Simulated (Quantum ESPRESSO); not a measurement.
Input and output of a self-consistent single point for Pb (Fm-3m, 1 atom in the cell) (Quantum ESPRESSO).

Computed with PBE, SSSP 1.1.2 precision (PBE) pseudopotentials (plane waves; Quantum ESPRESSO).

The change in words: lattice scaled by 0.98; ecutwfc: 65 Ry → 29 Ry; pseudopotentials: {Pb: Pb.upf} → {Pb: Pb.pbe-dn-kjpaw_psl.0.2.2.UPF}; ecutrho: default → 232 Ry. Reference geometry:
```
CELL_PARAMETERS angstrom
      0.00000     2.46758     2.46758
      2.46758     0.00000     2.46758
      2.46758     2.46758     0.00000
ATOMIC_POSITIONS crystal
  Pb 0.00000 0.00000 0.00000
```

Reference input (self-consistent single point, DFT, PBE, plane waves, PseudoDojo standard norm-conserving (PBE) pseudopotentials): ecutwfc = 65 Ry; occupations = smearing; smearing = gauss; degauss = 0.0073499 Ry; potentials = {Pb: Pb.upf}; K_POINTS = automatic 8 8 8 0 0 0; conv_thr = 1e-10 Ry; mixing_beta = 0.3. This run's input differs from it in these lines:

```diff
@@ -12,3 +12,4 @@
    ntyp = 1
-   ecutwfc = 65
+   ecutwfc = 29
+   ecutrho = 232
    occupations = 'smearing'
@@ -22,3 +23,3 @@
 ATOMIC_SPECIES
-Pb   207.2000  Pb.upf
+Pb   207.2000  Pb.pbe-dn-kjpaw_psl.0.2.2.UPF
 ATOMIC_POSITIONS {crystal}
@@ -28,5 +29,5 @@
 CELL_PARAMETERS {angstrom}
-   0.00000000     2.46757500     2.46757500
-   2.46757500     0.00000000     2.46757500
-   2.46757500     2.46757500     0.00000000
+   0.00000000     2.41822400     2.41822400
+   2.41822400     0.00000000     2.41822400
+   2.41822400     2.41822400     0.00000000
```

Output (repeated stretches shortened):

```
     Self-consistent Calculation

     iteration #  1     ecut=    29.00 Ry     beta= 0.30

     Threshold (ethr) on eigenvalues was too large:
     Diagonalizing with lowered threshold

     total energy              =    -870.54259004 Ry
     estimated scf accuracy    <       0.00226813 Ry

     iteration #  2     ecut=    29.00 Ry     beta= 0.30

     total energy              =    -870.54271874 Ry
     estimated scf accuracy    <       0.00086058 Ry

     iteration #  3     ecut=    29.00 Ry     beta= 0.30

     total energy              =    -870.54289380 Ry
     estimated scf accuracy    <       0.00040470 Ry

   [... 22 blocks of this kind left out ...]

     iteration # 26     ecut=    29.00 Ry     beta= 0.30

     total energy              =    -870.54313291 Ry
     estimated scf accuracy    <          1.1E-10 Ry

     iteration # 27     ecut=    29.00 Ry     beta= 0.30
     End of self-consistent calculation

     the Fermi energy is    12.4148 ev

!    total energy              =    -870.54313291 Ry
     estimated scf accuracy    <          7.5E-11 Ry
     smearing contrib. (-TS)   =      -0.00015073 Ry
     internal energy E=F+TS    =    -870.54298218 Ry

     convergence has been achieved in  27 iterations

     Forces acting on atoms (cartesian axes, Ry/au):

     atom    1 type  1   force =     0.00000000    0.00000000    0.00000000

     Total force =     0.000000     Total SCF correction =     0.000000

          total   stress  (Ry/bohr**3)                   (kbar)     P=       65.98
   0.00044856  -0.00000000  -0.00000000           65.98       -0.00       -0.00
  -0.00000000   0.00044856  -0.00000000           -0.00       65.98       -0.00
   0.00000000  -0.00000000   0.00044856            0.00       -0.00       65.98

   JOB DONE.
```

The run converged in 27 iterations. Against the reference run the pressure goes from 2.97 to 6.60 GPa.

The starting cell has typed, rounded lattice constants, without a prior relaxation at this level. Its lattice was rescaled by up to half a per cent. For this run, on top of that: lattice scaled by 0.98.
